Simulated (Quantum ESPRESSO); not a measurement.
## Quick settings and what they miss: CuTe (P1, 4 atoms in the cell)

Self-consistent single point.

```yaml
crystal:
  lattice:
    - [3.23889, 0.00000, 0.00000]
    - [0.00000, 3.99692, 0.00000]
    - [0.00000, 0.00000, 7.31303]
  atoms:
    - { symbol: Cu, position: [0.97667, 0.50263, 0.46140] }
    - { symbol: Cu, position: [0.48293, 0.00758, 0.53707] }
    - { symbol: Te, position: [0.01556, 0.00524, 0.23070] }
    - { symbol: Te, position: [0.52484, 0.48455, 0.77083] }
```

Method: PBEsol, PSlibrary PAW (PBE) pseudopotentials (plane waves; Quantum ESPRESSO).

Base settings: ecutwfc = 50 Ry; ecutrho = 300 Ry; occupations = smearing; smearing = marzari-vanderbilt; degauss = 0.0073499 Ry; input_dft = pbesol; potentials = {Cu: Cu.pbe-dn-kjpaw_psl.1.0.0.UPF, Te: Te.pbe-n-kjpaw_psl.1.0.0.UPF}; K_POINTS = automatic 7 6 3 0 0 0; conv_thr = 1e-10 Ry.

Tight run (finer mesh or higher cutoff; not a proven limit): ecutwfc: 50 Ry → 70 Ry; ecutrho: 300 Ry → 420 Ry; conv_thr: 1e-10 Ry → 7.3e-11 Ry; K_POINTS: automatic 7 6 3 0 0 0 → automatic 10 9 5 0 0 0. It gave Fermi level (on the code's own zero) 7.00 eV; pressure -3.61 GPa; largest force (vector length) 0.611 eV/Å.

Quick runs, as changes from the base:
- A: the base itself
- B: ecutwfc: 50 Ry → 25 Ry; ecutrho: 300 Ry → 150 Ry; degauss: 0.0073499 Ry → 0.0147 Ry; K_POINTS: automatic 7 6 3 0 0 0 → automatic 4 4 4 0 0 0
- C: ecutwfc: 50 Ry → 30 Ry; ecutrho: 300 Ry → 180 Ry; K_POINTS: automatic 7 6 3 0 0 0 → automatic 3 3 3 0 0 0
- D: ecutwfc: 50 Ry → 30 Ry; ecutrho: 300 Ry → 180 Ry; smearing: marzari-vanderbilt → gaussian; degauss: 0.0073499 Ry → 0.036749 Ry; conv_thr: 1e-10 Ry → 7.3e-05 Ry; K_POINTS: automatic 7 6 3 0 0 0 → automatic 6 6 6 0 0 0
- E: ecutwfc: 50 Ry → 38 Ry; ecutrho: 300 Ry → 228 Ry; input_dft: pbesol → default; conv_thr: 1e-10 Ry → 7.3e-06 Ry; pseudopotentials: {Cu: Cu.pbe-dn-kjpaw_psl.1.0.0.UPF, Te: Te.pbe-n-kjpaw_psl.1.0.0.UPF} → {Cu: Cu.pz-dn-kjpaw_psl.1.0.0.UPF, Te: Te.pz-n-kjpaw_psl.1.0.0.UPF}; K_POINTS: automatic 7 6 3 0 0 0 → automatic 4 4 4 1 1 1 [LDA (PZ)]

Energies are extrapolated to zero smearing width, which holds to low order in the width alone (under cold and Methfessel-Paxton smearing the free energy itself is taken).

Dashes: pressure of D, E, not trusted under this conv_thr with d or f elements; energy of E, another energy zero; time of E, under 30 s.

† marks runs with another functional, U, potentials or spin treatment: their distance from the tight run is not a convergence error alone.

The count of work is k-points × plane waves × bands × iterations; it is no time. Core times come from one kind of shared machine and are given to one figure; runs under 30 s give none.

The starting cell comes from a database of computed structures (which also holds hypothetical and non-ambient phases and stackings), without a prior relaxation at this level. Its atoms were displaced at random from the sites of space group no. 59. Spin polarisation is off. In the base run, with a pressure of about -4 GPa the cell is away from its equilibrium volume at this level. The run gives no clean gap (levels at the Fermi energy touch, overlap or are partly filled at this smearing), which alone does not show that the compound is a metal.

| run | energy less tight (meV/atom) | pressure less tight (GPa) | largest miss in a force vector (eV/Å) | count of work / tight | core time / tight (rough) |
|---|---|---|---|---|---|
| A | 8.1 | -0.51 | 0.018 | 0.19 | 0.2 |
| B | 772.7 | -34.27 | 0.043 | 0.034 | 0.07 |
| C | -46.5 | -6.60 | 0.148 | 0.019 | 0.07 |
| D | 137.4 | – | 0.083 | 0.082 | 0.1 |
| E† | – | – | 0.231 | 0.042 | – |

Among the runs at the tight run's level, the energy misses run from 8.1 to 772.7 meV/atom.

Left out of this page: 1 run of the series outside the window shown, repeating another row's setting, or not comparable.
